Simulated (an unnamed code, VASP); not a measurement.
## ZnGe: VASP beside the unnamed code

Wanted: the spread between two codes on one cell, functional and k mesh. The cell is invented: As first built, before any earlier steps moved the atoms: it takes the TiZn structure with some of its atoms replaced by other elements, volume scaled by an estimate. It may not be a known or stable phase. The cell comes out of the VASP series on this material, whose earlier steps may have relaxed, scaled or displaced it; both programs get it as it stands.

Method: plane waves, with VASP 6.6.1 beside it; band structure at HSE03, in the unnamed code.

**1. Set-up**

Symmetry: Pm-3m, No. 221, cubic system. Conventional cell: a = 3.290 Å, b = 3.290 Å, c = 3.290 Å, α = 90.00°, β = 90.00°, γ = 90.00°. Ge has 8 Zn at 2.85 Å nearest. Nearest to Zn lie 8 Ge at 2.85 Å. As first built, before any earlier steps moved the atoms: sites of the TiZn structure (space group 221) filled with other elements, volume scaled by an estimate. Farther neighbours are not listed.

**2. VASP: band structure, HSE03**

The same path points are solved in both programs, so levels can be compared one by one.

Lines of VASP's logs that name or quote its potential files are left out.

Input file INCAR:

```
SYSTEM = ZnGe
PREC = Accurate
ENCUT = 410
EDIFF = 1E-06
NELM = 100
ISMEAR = 0
SIGMA = 0.02
LREAL = .FALSE.
ALGO = Normal
LHFCALC = .TRUE.
AEXX = 0.25
GGA = PE
HFSCREEN = 0.3
LASPH = .TRUE.
PRECFOCK = Fast
LORBIT = 11
LWAVE = .FALSE.
LCHARG = .FALSE.
KPAR = 4
```

Input file POSCAR:

```
ZnGe
1.0
    3.2898053742      0.0000000000      0.0000000000
    0.0000000000      3.2898053742      0.0000000000
    0.0000000000      0.0000000000      3.2898053742
Ge Zn
1 1
Direct
    0.5000000000      0.5000000000      0.5000000000
    0.0000000000      0.0000000000      0.0000000000
```

Input file KPOINTS:

```
Automatic mesh
0
Gamma
4 4 4
0 0 0
```

Input file KPOINTS_OPT:

```
Line mode
10
Line-mode
Reciprocal
  0.00000000   0.00000000   0.00000000 GAMMA
  0.00000000   0.50000000   0.00000000 X

  0.00000000   0.50000000   0.00000000 X
  0.50000000   0.50000000   0.00000000 M

  0.50000000   0.50000000   0.00000000 M
  0.00000000   0.00000000   0.00000000 GAMMA

  0.00000000   0.00000000   0.00000000 GAMMA
  0.50000000   0.50000000   0.50000000 R

  0.50000000   0.50000000   0.50000000 R
  0.00000000   0.50000000   0.00000000 X

  0.50000000   0.50000000   0.00000000 M
  0.50000000   0.50000000   0.50000000 R
```

The projector-augmented-wave data sets are Ge_d and Zn (PBE family, release 64).

The run is started by

```sh
mpirun -np 4 vasp_std
```

Numbers of over 12 decimals in the logs are rounded to 6 here.

What it wrote:

```text
[banner, memory and clock lines left out]
running    4 mpi-ranks, on    1 nodes
 distrk:  each k-point on    1 cores,    4 groups
 distr:  one band on    1 cores,    1 groups

 POSCAR found type information on POSCAR GeZn
 POSCAR found :  2 types and       2 ions
 LDA part: xc-table for (Slater+PW92), standard interpolation
 found WAVECAR, reading the header
 POSCAR, INCAR and KPOINTS ok, starting setup
 FFT: planning ... GRIDC
 FFT: planning ... GRID_SOFT
 FFT: planning ... GRID
 reading WAVECAR
 the WAVECAR file was read successfully
 initial charge from wavefunction
 entering main loop
       N       E                     dE             d eps       ncg     rms          rms(c)
DAV:   1    -0.598519764298E+01   -0.59852E+01   -0.11910E+00   438   0.269E+01    0.162E+00
DAV:   2    -0.594510221932E+01    0.40095E-01   -0.21463E-01   414   0.875E+00    0.537E-01
DAV:   3    -0.594605847665E+01   -0.95626E-03   -0.21566E-02   452   0.254E+00    0.348E-01
DAV:   4    -0.594603114529E+01    0.27331E-04   -0.15129E-03   399   0.582E-01    0.191E-01
DAV:   5    -0.594597454952E+01    0.56596E-04   -0.97203E-05   443   0.195E-01    0.115E-01
DAV:   6    -0.594595403970E+01    0.20510E-04   -0.11109E-05   370   0.437E-02    0.702E-02
DAV:   7    -0.594594388576E+01    0.10154E-04   -0.93336E-07   209   0.167E-02    0.422E-02
DAV:   8    -0.594593863999E+01    0.52458E-05   -0.76619E-07   206   0.789E-03    0.250E-02
DAV:   9    -0.594593668830E+01    0.19517E-05   -0.20357E-07   180   0.416E-03    0.148E-02
DAV:  10    -0.594593500685E+01    0.16814E-05   -0.68507E-08   181   0.269E-03    0.881E-03
DAV:  11    -0.594593485778E+01    0.14907E-06   -0.30977E-08   180   0.170E-03
   1 F= -.59459349E+01 E0= -.59449002E+01  d E =-.206938E-02
 Start KPOINTS_OPT (optional k-point list driver)
k-point batch [1-10\60]
       N       E                     dE             ncg
DAV:   1    -0.108791617307E+04   -0.42407E+04      348
DAV:   2    -0.259358080722E+04   -0.15057E+04      340
DAV:   3    -0.274203967775E+04   -0.14846E+03      410
DAV:   4    -0.274647713352E+04   -0.44375E+01      389
DAV:   5    -0.274655645559E+04   -0.79322E-01      393
DAV:   6    -0.274655843222E+04   -0.19766E-02      393
DAV:   7    -0.274655850150E+04   -0.69280E-04      403
DAV:   8    -0.274655850471E+04   -0.32148E-05      375
DAV:   9    -0.274655850491E+04   -0.19924E-06      261
[...]
k-point batch [51-60\60]
       N       E                     dE             ncg
DAV:   1    -0.125523858551E+04   -0.11876E+05      340
DAV:   2    -0.262244618622E+04   -0.13672E+04      340
DAV:   3    -0.274578154679E+04   -0.12334E+03      364
DAV:   4    -0.274908206280E+04   -0.33005E+01      398
DAV:   5    -0.274916697020E+04   -0.84907E-01      412
DAV:   6    -0.274917133518E+04   -0.43650E-02      382
DAV:   7    -0.274917162486E+04   -0.28967E-03      392
DAV:   8    -0.274917164719E+04   -0.22332E-04      319
DAV:   9    -0.274917164911E+04   -0.19206E-05      256
DAV:  10    -0.274917164987E+04   -0.75924E-06      246
```

OUTCAR, selected parts (step 2):

```text
ion  position               nearest neighbor table
   1  0.500  0.500  0.500-   2 2.85   2 2.85   2 2.85   2 2.85   2 2.85   2 2.85   2 2.85   2 2.85

  LATTYP: Found a simple cubic cell.
 ALAT       =     3.2898053742

 Subroutine GETGRP returns: Found 48 space group operations
 (whereof 48 operations were pure point group operations)

The static configuration has the point symmetry O_h .

 Found     10 irreducible k-points:

   k-points           NKPTS =     10   k-points in BZ     NKDIM =     64   number of bands    NBANDS=     17

   dimension x,y,z NGX =    24 NGY =   24 NGZ =   24
   dimension x,y,z NGXF=    48 NGYF=   48 NGZF=   48

   ENCUT  =  410.0 eV  30.13 Ry    5.49 a.u.   5.43  5.43  5.43*2*pi/ulx,y,z

   NELECT =      26.0000    total number of electrons

 k-points in reciprocal lattice and weights: Automatic mesh
   0.00000000  0.00000000  0.00000000       0.016
   0.25000000  0.00000000  0.00000000       0.094
   0.50000000  0.00000000  0.00000000       0.047
   0.25000000  0.25000000  0.00000000       0.188
   0.50000000  0.25000000  0.00000000       0.188
   0.50000000  0.50000000  0.00000000       0.047
   0.25000000  0.25000000  0.25000000       0.125
   0.50000000  0.25000000  0.25000000       0.188
   0.50000000  0.50000000  0.25000000       0.094
   0.50000000  0.50000000  0.50000000       0.016

  exchange ACFDT corr.  =         0.00000000  see jH, gK, PRB 81, 115126

 average (electrostatic) potential at core
       1 -67.7510       2 -27.5642

 E-fermi :   4.2123

 k-point     1 :       0.0000    0.0000    0.0000
  band No.  band energies     occupation
    ...
      7      -4.7416      2.00000
      8      -4.7416      2.00000
      9      -4.4255      2.00000
     10      -4.4255      2.00000
     11      -4.4255      2.00000
     12       6.1873      0.00000
     13       6.1873      0.00000
     14       6.1873      0.00000
     15       7.1875      0.00000
     16      11.0661      0.00000
    ...

 k-point     2 :       0.2500    0.0000    0.0000
  band No.  band energies     occupation
    ...
      8      -4.6620      2.00000
      9      -4.5009      2.00000
     10      -4.5009      2.00000
     11      -4.4206      2.00000
     12       0.9698      2.00000
     13       7.1895      0.00000
     14       7.1895      0.00000
     15       9.0869      0.00000
     16      11.7850      0.00000
     17      15.3838      0.00000

 k-point     3 :       0.5000    0.0000    0.0000
  band No.  band energies     occupation
    ...
      8      -4.7022      2.00000
      9      -4.5736      2.00000
     10      -4.5736      2.00000
     11      -4.4160      2.00000
     12      -2.5250      2.00000
     13       9.0238      0.00000
     14       9.0238      0.00000
     15      10.9924      0.00000
     16      12.1524      0.00000
     17      12.2358      0.00000

  energy-cutoff  :      410.00
  volume of cell :       35.60
      direct lattice vectors                 reciprocal lattice vectors
     3.289805374  0.000000000  0.000000000     0.303969350  0.000000000  0.000000000
     0.000000000  3.289805374  0.000000000     0.000000000  0.303969350  0.000000000
     0.000000000  0.000000000  3.289805374     0.000000000  0.000000000  0.303969350

 POSITION                                       TOTAL-FORCE (eV/Angst)
 -----------------------------------------------------------------------------------
      1.64490      1.64490      1.64490         0.000000      0.000000      0.000000
      0.00000      0.00000      0.00000         0.000000      0.000000      0.000000
 -----------------------------------------------------------------------------------
    total drift:                               -0.000004     -0.000004     -0.000003

  FREE ENERGIE OF THE ION-ELECTRON SYSTEM (eV)
  ---------------------------------------------------
  free  energy   TOTEN  =        -5.9459348578 eV

  energy  without entropy=       -5.9438654741  energy(sigma->0) =       -5.94490017

 total charge
# of ion       s       p       d       tot
------------------------------------------
    1        1.272   0.922  10.011  12.205
    2        0.579   0.331   9.782  10.691
--------------------------------------------------
tot          1.851   1.252  19.793  22.896

[... 3 further parts left out ...]
```

Spin-orbit coupling is off here; it would split degenerate levels.

(Continued in part 2 of 2.)

[Lines on the potential files, build, host, timing and source positions are cut from VASP's logs without a mark.]

[Logs are printed without paths, hosts, clocks, repeated set-up lines and the standing remarks that a program may print on its own settings, such as how far it seeks lower states.]

[Hosts, paths, dates, database ids (printed as entryN), source tags and the programs' standing remarks are cut or masked in the printed files.]
